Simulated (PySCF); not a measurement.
Gas-phase reaction: 2 SiH3 + C2H2 (acetylene) → 2 H2CSiH2

Energies from PySCF (xtb for GFN2), thermal terms from the rigid-rotor harmonic-oscillator model, ideal gas at 1 bar. † marks an energy on the PBE0/def2-TZVP geometry and frequencies; other levels use their own. MP2 and CCSD(T) freeze the core. 6-31G* has spherical d functions here. Open shells (unrestricted): SiH3 (multiplicity 2); the rest are closed-shell singlets. GFN2 has no spin-polarisation term. B3LYP is the form with VWN-RPA correlation. H2CSiH2: computed as isolated molecules; such fragments, hydroxides, amides, oligomers or adducts are transient or little studied in the gas. MP2 isn't extrapolated to the basis-set limit; its ΔH°(298 K) is -200.6 kJ in def2-SVP and -227.0 kJ in def2-TZVPP. CCSD(T) isn't extrapolated to the basis-set limit; its ΔH°(298 K) is -208.8 kJ in def2-SVP and -228.9 kJ in def2-TZVPP. The harmonic model lacks anharmonicity and excited electronic states, which grow with temperature; levels with a mode under 35 cm⁻¹ are left out.

```json
[
 {"level": "B3LYP/6-31G*", "ΔE electronic, kJ": "-245", "ΔH°(298 K), kJ": "-222", "ΔS°(298 K), J/K": "-145", "ΔG°(2000 K), kJ": "67"},
 {"level": "CCSD(T)/def2-TZVPP†", "ΔE electronic, kJ": "-251", "ΔH°(298 K), kJ": "-229", "ΔS°(298 K), J/K": "-144", "ΔG°(2000 K), kJ": "58"},
 {"level": "GFN2-xTB", "ΔE electronic, kJ": "-220", "ΔH°(298 K), kJ": "-204", "ΔS°(298 K), J/K": "-139", "ΔG°(2000 K), kJ": "71"},
 {"level": "HF/6-31G*", "ΔE electronic, kJ": "-117", "ΔH°(298 K), kJ": "-95", "ΔS°(298 K), J/K": "-145", "ΔG°(2000 K), kJ": "194"},
 {"level": "HF/def2-TZVP†", "ΔE electronic, kJ": "-117", "ΔH°(298 K), kJ": "-95", "ΔS°(298 K), J/K": "-144", "ΔG°(2000 K), kJ": "192"},
 {"level": "M06-2X/def2-TZVP†", "ΔE electronic, kJ": "-240", "ΔH°(298 K), kJ": "-218", "ΔS°(298 K), J/K": "-144", "ΔG°(2000 K), kJ": "68"},
 {"level": "MP2/def2-SVP†", "ΔE electronic, kJ": "-222", "ΔH°(298 K), kJ": "-201", "ΔS°(298 K), J/K": "-144", "ΔG°(2000 K), kJ": "86"},
 {"level": "PBE0/def2-QZVP†", "ΔE electronic, kJ": "-253", "ΔH°(298 K), kJ": "-231", "ΔS°(298 K), J/K": "-144", "ΔG°(2000 K), kJ": "55"}
]
```
ΔH° is lowest at PBE0/def2-QZVP† and highest at HF/6-31G*. No reference value is set beside these.
